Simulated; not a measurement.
A self-consistent single point of CdF₂ (Fm-3m, 3 atoms in the cell) with the unnamed code.

Computed with PBE, PAW files (plane waves; the unnamed code).

```
CdF2
1.0
    0.00000     2.70592     2.70592
    2.70592     0.00000     2.70592
    2.70592     2.70592     0.00000
Cd F
1 2
Direct
  0.00000   0.00000   0.00000
  0.25000   0.25000   0.25000
  0.75000   0.75000   0.75000
```

Reference input (self-consistent single point, DFT, PBE, plane waves, PAW files): basis.ecutwfc = 420 eV; kpoints.mp_grid.grid = 7 7 7; hamiltonian.xc = pbe; hamiltonian.pseudopotentials = {kind: paw} (the program's default PAW files); scf.occupations.method = fermi_dirac; scf.occupations.width = 0.05 eV. This run's input differs from it in these lines:

Input for the unnamed code:
```diff
@@ -19,3 +19,6 @@
     paw: { folder: ./paw }
-    kind: paw
+    kind: paw_fr
+magnetization:
+  noncollinear: true
+  spin_orbit: false
 scf:
```

The program printed (abridged):

```
SCF iter   1: F=—  HF=-9877.445225 eV  |F-HF|=—  |Δ(HF+E_count)|=         —  Δρ=2.13e-1  dr2=1.57e1  dr2_m=0.00e0 (ungated)  ethr=3.10e-3  |M|=0.00e0 ∫|m|=0.00e0 μB  |m|>n=0.0e0 m-floor=0.0e0 τ_xc=0.0e0  β_m=0.30  ⟨swp⟩=5.8  Hψ=3054  notcnv=0  defer=8
all-band conjugate gradients solve this SCF's bands
preconditioner: auto → none
   [... lines left out ...]
SCF iter   7: F=—  HF=-9872.229046 eV  |F-HF|=—  |Δ(HF+E_count)|=   2.02e-6  Δρ=2.21e-5  dr2=1.02e-7  dr2_m=0.00e0 (ungated)  ethr=1.23e-8  |M|=0.00e0 ∫|m|=0.00e0 μB  |m|>n=0.0e0 m-floor=0.0e0 τ_xc=0.0e0  β_m=0.85  ⟨swp⟩=2.1  Hψ=1121  notcnv=0  defer=71
SCF iter   8: F=-9872.229046 eV  HF=-9872.229046 eV  |F-HF|=1.44e-10  |Δ(HF+E_count)|=   1.60e-9  Δρ=8.71e-7  dr2=3.17e-10  dr2_m=0.00e0 (ungated)  ethr=2.94e-10  |M|=0.00e0 ∫|m|=0.00e0 μB  |m|>n=0.0e0 m-floor=0.0e0 τ_xc=0.0e0  ⟨swp⟩=9.4  Hψ=3307  notcnv=0
SCF 1 converged in 8 iterations: F = -9872.229046 eV  dr2 = 3.17e-10
Magnetization: |M| = 0.0000 μB,  M = (+0.0000, +0.0000, +0.0000) μB
Absolute magnetization: 0.0000 μB (∫|m|)
  site 0: m = (+0.0000, +0.0000, +0.0000) μB, |m| = 0.0000 μB  (R = 0.97 Å)
  site 1: m = (+0.0000, +0.0000, +0.0000) μB, |m| = 0.0000 μB  (R = 0.97 Å)
  site 2: m = (+0.0000, +0.0000, +0.0000) μB, |m| = 0.0000 μB  (R = 0.97 Å)
Free energy (F): -9872.229046 eV
Internal energy: -9872.229046 eV  (E = F + TS)
E sigma→0 (E₀):  -9872.229046 eV
Fermi energy:    7.828820 eV
--- Forces (eV/Å), atoms counted from 1 ---
  atom   1  Cd     0.00000000    -0.00000000    -0.00000000
   [... zero for the other atoms too ...]
--- Stress (GPa, compression-positive) ---
        3.941623       0.000000       0.000000
        0.000000       3.941623      -0.000000
        0.000000      -0.000000       3.941623
  P = ⅓ Tr σ = 3.9416 GPa (39.416 kbar)
  The stress holds the Pulay correction. Without it, at fixed plane waves, as pw.x and ABINIT print it: P = 3.5552 GPa
```

The run converged in 8 iterations. Against the reference run the pressure stays at 3.94 GPa and the gap on the mesh stays at 3.110 eV.

The starting cell comes from a database of computed structures (which also holds hypothetical and non-ambient phases and stackings), without a prior relaxation at this level. Its lattice was rescaled by a random factor within 2.5 % of one. With a pressure of about 4 GPa the cell is away from its equilibrium volume at this level. The unnamed code's pressure includes its estimate of the finite-basis (Pulay) stress.
